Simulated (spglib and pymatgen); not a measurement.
NaYGeO4 in Pnma

Space group Pnma (No. 62); a = 11.5320 Å, b = 6.5265 Å, c = 5.3350 Å, α = β = γ = 90.00°

| atom | site | symmetry | x | y | z |
|---|---|---|---|---|---|
| Na | 4a | -1 | 0.0000 | 0.0000 | 0.0000 |
| Y | 4c | .m. | 0.2223 | 0.7500 | 0.4961 |
| Ge | 4c | .m. | 0.0973 | 0.2500 | 0.5543 |
| O | 8d | 1 | 0.1739 | 0.0428 | 0.7077 |
| O | 4c | .m. | 0.0453 | 0.7500 | 0.3258 |
| O | 4c | .m. | 0.1105 | 0.2500 | 0.2280 |

Task: List all atoms of the conventional cell.

Result: 28 atoms, in fractional coordinates:

```csv
atom,x,y,z
Na,0.0000,0.0000,0.0000
Na,0.0000,0.5000,0.0000
Na,0.5000,0.0000,0.5000
Na,0.5000,0.5000,0.5000
Y,0.2223,0.7500,0.4961
Y,0.2777,0.2500,0.9961
Y,0.7223,0.7500,0.0039
Y,0.7777,0.2500,0.5039
Ge,0.0973,0.2500,0.5543
Ge,0.4027,0.7500,0.0543
Ge,0.5973,0.2500,0.9457
Ge,0.9027,0.7500,0.4457
O,0.1739,0.0428,0.7077
O,0.1739,0.4572,0.7077
O,0.3261,0.5428,0.2077
O,0.3261,0.9572,0.2077
O,0.6739,0.0428,0.7923
O,0.6739,0.4572,0.7923
O,0.8261,0.5428,0.2923
O,0.8261,0.9572,0.2923
O,0.0453,0.7500,0.3258
O,0.4547,0.2500,0.8258
O,0.5453,0.7500,0.1742
O,0.9547,0.2500,0.6742
O,0.1105,0.2500,0.2280
O,0.3895,0.7500,0.7280
O,0.6105,0.2500,0.2720
O,0.8895,0.7500,0.7720
```

Coordinates from mp-17394 of the Materials Project (computed, not measured). (spglib and pymatgen; tolerance 0.01 Å.)
